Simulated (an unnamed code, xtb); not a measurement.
Breaking the O3–H9 bond in CH6GeO (SMILES [CH3][GeH2][OH]) (multiplicity 1 held, fragments rigid). Energies count from the point at 0.962 Å.
Geometry at that point (charge 0, multiplicity 1):
```xyz
9

Ge    -0.096     0.340     0.084
C      1.659    -0.530     0.117
O     -1.333    -0.801    -0.554
H     -0.145     1.512    -0.907
H     -0.512     0.794     1.503
H      1.648    -1.379     0.801
H      2.424     0.174     0.449
H      1.914    -0.884    -0.881
H     -1.544    -1.508     0.064
```

R- and RO- levels are restricted; in cc, def2 and unpolarised 6-31G sets they are followed outwards from rest. Unrestricted levels (U-) break spin symmetry where that is lower. Active spaces are followed from a long bond inwards. Levels need not reach the same state.

Correlated levels freeze the cores. Filled d and f shells under p-block atoms count as core.

Programs: unnamed code (Gaussian orbitals); xtb for the GFN methods. Each number belongs to the level named beside it. The GFN methods have no spin term and hold the electronic entropy of 300 K.

Energies in kcal/mol.

| R (Å) | GFN2-xTB | R-SCS-MP2/cc-pVDZ | U-SCS-MP2/cc-pVDZ | U-CCSD(T)/cc-pVDZ | CASSCF(4,3)/cc-pVDZ | FIC-MRCISD+Q on CASSCF(4,3)/cc-pVDZ |
|---|---|---|---|---|---|---|
| 0.769 | 32.1 | 38.5 | 38.5 | 38.4 | 37.6 | 38.2 |
| 0.866 | 5.5 | 7.8 | 7.8 | 7.8 | 7.6 | 7.7 |
| 0.962 | 0.0 | 0.0 | 0.0 | 0.0 | 0.0 | 0.0 |
| 1.058 | 4.4 | 4.1 | 4.1 | 4.1 | 4.0 | 4.2 |
| 1.154 | 13.1 | 14.1 | 14.1 | 14.0 | 13.5 | 14.2 |
| 1.298 | 29.3 | 33.6 | 33.6 | 33.0 | 31.3 | 33.4 |
| 1.443 | 46.2 | 53.7 | 68.4 | 52.7 | 48.6 | 52.6 |
| 1.683 | 71.8 | 83.0 | 101.4 | 80.0 | 71.1 | 78.7 |
| 1.924 | 91.9 | 105.0 | 111.4 | 99.2 | 85.1 | 95.6 |
| 2.212 | 109.1 | 122.0 | 115.1 | 110.2 | 93.6 | 106.1 |
| 2.597 | 123.2 | 131.1 | 116.4 | 113.4 | 97.8 | 111.3 |
| 3.078 | 132.1 | 126.1 | 116.8 | 114.1 | 99.1 | 113.1 |

Doubts at one or more of the structures used: a restricted determinant that unrestricted orbitals would lower (R-SCS-MP2/cc-pVDZ); a spin-contaminated determinant (U-SCS-MP2/cc-pVDZ, U-CCSD(T)/cc-pVDZ); T1 above 0.05 (U-CCSD(T)/cc-pVDZ); the program's own flag: other amplitudes (U-CCSD(T)/cc-pVDZ); active orbitals that take no part (CASSCF(4,3)/cc-pVDZ, FIC-MRCISD+Q on CASSCF(4,3)/cc-pVDZ).

The unnamed code is an electronic-structure program.
